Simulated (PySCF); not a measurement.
Gas-phase reaction: 2 (H2SiO)3 + 3 H = 3 Si2H5 + 6 O

Energies from PySCF (xtb for GFN2), thermal terms from the rigid-rotor harmonic-oscillator model, ideal gas at 1 bar. † marks an energy on the PBE0/def2-TZVP geometry and frequencies; other levels use their own. MP2 freezes the core. Open shells (unrestricted): H (multiplicity 2), Si2H5 (multiplicity 2), O (multiplicity 3, electronic degeneracy 9); the rest are closed-shell singlets. GFN2 has no spin-polarisation term. Spin-orbit splitting is ignored; it lowers the true energy and changes the entropy of O. B3LYP is the form with VWN-RPA correlation. (H2SiO)3, Si2H5: computed as isolated molecules; such fragments, hydroxides, amides, oligomers or adducts are transient or little studied in the gas. MP2 isn't extrapolated to the basis-set limit; its ΔH°(298 K) is 3725.2 kJ in def2-SVP and 4088.6 kJ in def2-TZVPP. The harmonic model lacks anharmonicity and excited electronic states, which grow with temperature; levels with a mode under 35 cm⁻¹ are left out. Internal rotation in Si2H5 is treated as a harmonic vibration of one conformer, which makes the entropy rough. Soft modes under 120 cm⁻¹ make the harmonic entropy rough for (H2SiO)3.

ΔH° and ΔS° at 298 K: B3LYP/def2-TZVP† 3738 kJ, 799 J/K; GFN2-xTB 6137 kJ, 802 J/K; HF/def2-TZVP† 2712 kJ, 799 J/K; MP2/def2-SVP† 3725 kJ, 799 J/K; MP2/def2-TZVPP† 4089 kJ, 799 J/K.

Q: With the heat capacities included, give log10 K (1 bar) at 500, 1400, 1600, 1800, 2000 K from B3LYP/def2-TZVP†, GFN2-xTB, HF/def2-TZVP†, MP2/def2-SVP†, MP2/def2-TZVPP†.

A: 
```csv
T (K),B3LYP/def2-TZVP†,GFN2-xTB,HF/def2-TZVP†,MP2/def2-SVP†,MP2/def2-TZVPP†
500,-348.6,-599.1,-241.4,-347.2,-385.2
1400,-97.5,-187.3,-59.2,-97.0,-110.6
1600,-80.1,-158.8,-46.6,-79.7,-91.6
1800,-66.6,-136.6,-36.9,-66.3,-76.8
2000,-55.9,-118.9,-29.1,-55.5,-65.0
```
